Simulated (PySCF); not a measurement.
Gas-phase reaction: InH₂Cl → InH + HCl

Energies from PySCF (xtb for GFN2), thermal terms from the rigid-rotor harmonic-oscillator model, ideal gas at 1 bar. † marks an energy on the PBE0/def2-TZVP geometry and frequencies; other levels use their own. CCSD(T) freezes the core. All species are closed-shell singlets. In: scalar-relativistic def2 core potential, no spin-orbit coupling. InH₂Cl, InH: computed as isolated molecules; such fragments, hydroxides, amides, oligomers or adducts are transient or little studied in the gas. CCSD(T) isn't extrapolated to the basis-set limit; its ΔH°(298 K) is 112.5 kJ in def2-SVP and 117.8 kJ in def2-TZVPP. The harmonic model lacks anharmonicity and excited electronic states, which grow with temperature; levels with a mode under 35 cm⁻¹ are left out.

ΔH° and ΔS° at 298 K: CCSD(T)/def2-SVP† 113 kJ, 118 J/K; CCSD(T)/def2-TZVPP† 118 kJ, 118 J/K; GFN2-xTB 80 kJ, 117 J/K.

**Question.** With the heat capacities included, give log10 K (1 bar) at 600, 800, 1000, 2000, 2500 K from CCSD(T)/def2-SVP†, CCSD(T)/def2-TZVPP†, GFN2-xTB.

**Answer.** 
| T (K) | CCSD(T)/def2-SVP† | CCSD(T)/def2-TZVPP† | GFN2-xTB |
|---|---|---|---|
| 600 | -3.6 | -4.1 | -0.8 |
| 800 | -1.2 | -1.5 | 0.9 |
| 1000 | 0.2 | 0.0 | 1.9 |
| 2000 | 3.0 | 2.9 | 3.8 |
| 2500 | 3.5 | 3.4 | 4.1 |
